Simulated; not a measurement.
# Lattice dynamics of AlSi2 (built on the sites of a database entry of ScSi2), part 2 of 2

Aim: the phonons of AlSi2 (built on the sites of a database entry of ScSi2) at a cell relaxed beforehand at this level. After the zone centre comes a 2×2×4 q mesh on a 12×12×12 k mesh.

DFT RPBE, scalar-relativistic, plane waves, PAW.

So far. Step 2 (Linear response at the zone centre): Before it was imposed, the acoustic sum rule was missed by 2.0e-4 eV/Å². Small misses are needed for a sound result but don't prove that mesh and cutoff are converged. The lowest optical mode is real, 46.8 cm⁻¹.

The structure was built from a prototype and need not be the compound's stable phase.

### 3. Phonons on a q mesh (continued)

The phonon density of states has structure finer than the step of the table below, so its rows give means over 20 cm⁻¹, whole bins alone (the curve runs from -142 to 372 cm⁻¹). Peaks (cm⁻¹: height): 87.5: 0.0439, 142.5: 0.0496, 167.5: 0.0460, 227.5: 0.0499, 277.5: 0.0470, 367.5: 0.0137.

Tetrahedra on a 16×16×24 mesh, mean over bins of 5 cm-1. Interpolated from a 2×2×4 q mesh, rough between the solved points. Table of phonon density of states by wavenumber; means over each step:

wavenumber (cm⁻¹), phonon density of states (1/cm⁻¹/cell) and a bar:
```
     -120     0.0003 
     -100     0.0003 
      -80     0.0004 
      -60     0.0008 
      -40     0.0034 ##
      -20     0.0037 ##
        0     0.0038 ##
       20     0.0055 ####
       40     0.0136 #########
       60     0.0291 ####################
       80     0.0394 ###########################
      100     0.0285 ###################
      120     0.0329 ######################
      140     0.0443 ##############################
      160     0.0412 ############################
      180     0.0330 ######################
      200     0.0234 ################
      220     0.0313 #####################
      240     0.0307 #####################
      260     0.0299 ####################
      280     0.0313 #####################
      300     0.0043 ###
      320     0.0037 ##
      340     0.0047 ###
      360     0.0087 ######
```

The partial phonon density of states has structure finer than the step of the table below, so its rows give means over 20 cm⁻¹, whole bins alone (the curve runs from -148 to 394 cm⁻¹). Peaks (cm⁻¹: height): Al -28.5: 0.00431, 87.4: 0.0255, 155.6: 0.0101, 206.7: 0.00869, 322.6: 0.00565, 366.9: 0.0106; Si 142.0: 0.0381, 169.2: 0.0355, 230.6: 0.0354, 278.3: 0.0353.

Phonopy on the run's constants, 15x15x21 mesh, Gaussian sigma 3.9 cm-1. Interpolated from a 2×2×4 q mesh, rough between the solved points. Partial phonon density of states against wavenumber; means over each step; values in 1/cm⁻¹/cell:

```
wavenumber (cm⁻¹)       Al       Si
             -120        0   2.7e-4
             -100   4.1e-6   3.8e-4
              -80   9.5e-6   3.9e-4
              -60   4.4e-4   5.9e-4
              -40  0.00281  0.00170
              -20  0.00266  0.00123
                0   3.1e-4   2.5e-4
               20  0.00265  0.00275
               40  0.00837  0.00741
               60   0.0152   0.0130
               80   0.0242   0.0151
              100   0.0146   0.0145
              120  0.00923   0.0239
              140  0.00708   0.0362
              160  0.00931   0.0326
              180  0.00629   0.0256
              200  0.00641   0.0180
              220  0.00614   0.0246
              240  0.00605   0.0251
              260  0.00354   0.0264
              280  0.00380   0.0269
              300  0.00308  0.00174
              320  0.00374   4.0e-4
              340  0.00411   3.2e-4
              360  0.00775   4.6e-4
              380  0.00210   1.4e-4
```

Symmetry leaves 6 wavevectors to solve. The lowest mode among them, the acoustic zeros apart, lies at q = (0, 0, -0.5) and is imaginary, 141.6i cm⁻¹, so the energy falls along it.

### 4. Isotope substitution

An isotope changes the mass and not the force constants, so no new electronic calculation is needed; the shifts show which modes move this element.

The same force constants with the mass of Si changed from 28.085 to 29.974 u (phonopy, no LO-TO term). Both lists are sorted by frequency; levels can cross, so a row need not hold one and the same mode. Modes under 3 cm⁻¹ are left out. Isotope shifts, by row:

```
       q  rank  natural mass (cm⁻¹)  changed mass (cm⁻¹)
   0 0 0     4                46.76                46.28
   0 0 0     5                142.3                137.7
   0 0 0     6                187.9                  186
   0 0 0     7                187.9                  186
   0 0 0     8                279.9                270.9
   0 0 0     9                279.9                270.9
0 0 0.25     1                53.45                52.73
0 0 0.25     2                53.45                52.73
0 0 0.25     3                163.5                158.7
0 0 0.25     4                195.7                189.4
0 0 0.25     5                196.1                192.4
0 0 0.25     6                196.1                192.4
0 0 0.25     7                256.4                255.7
0 0 0.25     8                270.3                261.7
0 0 0.25     9                270.3                261.7
0 0 -0.5     1               -141.6               -137.1
0 0 -0.5     2                82.04                82.04
0 0 -0.5     3                82.04                82.04
0 0 -0.5     4                171.5                  166
0 0 -0.5     5                171.5                  166
0 0 -0.5     6                227.8                220.5
0 0 -0.5     7                275.2                266.4
0 0 -0.5     8                275.2                266.4
0 0 -0.5     9                364.7                364.7
0 -0.5 0     1               -35.43               -35.37
0 -0.5 0     2                60.75                58.81
0 -0.5 0     3                66.91                65.53
0 -0.5 0     4                98.83                95.66
0 -0.5 0     5                117.8                117.3
0 -0.5 0     6                127.4                123.5
0 -0.5 0     7                206.5                204.1
0 -0.5 0     8                231.3                223.9
0 -0.5 0     9                  288                280.1
```

A mode of this element alone would shift by -3.20 %. The highest zone-centre frequency without the field goes from 279.9 to 270.9 cm⁻¹ (-3.2 %). The product of the frequency ratios over all optical modes at Γ is 0.879; the product rule, (m/m′)^(3k/2) (M′/M)^(3/2) with k = 2 such atoms and M the mass of the cell, gives 0.879.

### 5. Outcome

| Quantity | Value |
| --- | --- |
| space group (within 0.01 Å) | P6/mmm |
| volume per atom | 15.4 Å³ |
| electronic character | no gap on this mesh |
| highest optical mode at the zone centre (no LO-TO term) | 280 cm⁻¹ |
| lowest optical zone-centre mode | 46.8 cm⁻¹ |
| lowest mode on the q mesh (acoustic modes at Γ apart) | -142 cm⁻¹ |
| highest frequency on the path or at a solved wavevector | 374 cm⁻¹ |
| imaginary modes on the 2×2×4 q mesh | yes |

In words: Modes are clearly imaginary (beyond 10i cm⁻¹) at 3 of the 6 irreducible wavevectors, most at q = (0, 0, -0.5) (141.6i cm⁻¹), so this structure is not a minimum of the energy. The optical modes at Γ span 47 to 280 cm⁻¹. The highest mode in this list at Γ, 279.9 cm⁻¹, is mostly motion of Si (100 % of the kinetic energy). The q mesh stands for a supercell only 8.9 Å across, so branches between the solved wavevectors are rough. With no gap, or one that is small against the smearing, the frequencies hang on the k mesh and the smearing, most of all near Kohn anomalies. The phonon runs are without spin polarisation, although the cell has an odd electron count. The starting cell was built on a prototype and not taken from a measurement, so the phase need not exist. These are harmonic frequencies at zero temperature: anharmonic shifts, linewidths and thermal expansion are left out.

Measured cost of this study's runs, whether or not they are used above (RPBE, AlSi2, cutoff 420 eV), all on 4 threads of Arm Neoverse V1, shared host:

| run | atoms | k-mesh | q-mesh | runs | wall time |
| --- | --- | --- | --- | --- | --- |
| SCF | 3 | 6×6×6 | – | 1 | 0.41 s |
| cell relaxation | 3 | 9×9×6 | – | 1 | 6.4 s |
| cell relaxation | 3 | 12×12×12 | – | 2 | 4 to 7.7 s each |
| DFPT phonons | 3 | 12×12×12 | – | 1 | 14 s |
| DFPT phonons | 3 | 12×12×12 | 2×2×4 | 1 | 90 s |
| SCF | 6 | 9×9×6 | – | 5 | 1.4 to 1.9 s each |
| cell relaxation | 6 | 9×9×6 | – | 2 | 3.5 to 17 s each |
| DFPT phonons | 6 | 9×9×6 | – | 1 | 26 s |
| SCF | 6 | 8×8×8 | – | 6 | 2.4 to 2.5 s each |
| cell relaxation | 6 | 8×8×8 | – | 1 | 27 s |
| cell relaxation | 6 | 10×10×10 | – | 1 | 51 s |
| DFPT phonons | 6 | 10×10×10 | – | 1 | 69 s |

[Logs are printed without paths, hosts, clocks, repeated set-up lines and the standing remarks that a program may print on its own settings, such as how far it seeks lower states.]

[Hosts, paths, dates, database ids (printed as entryN), source tags and the programs' standing remarks are cut or masked in the printed files.]
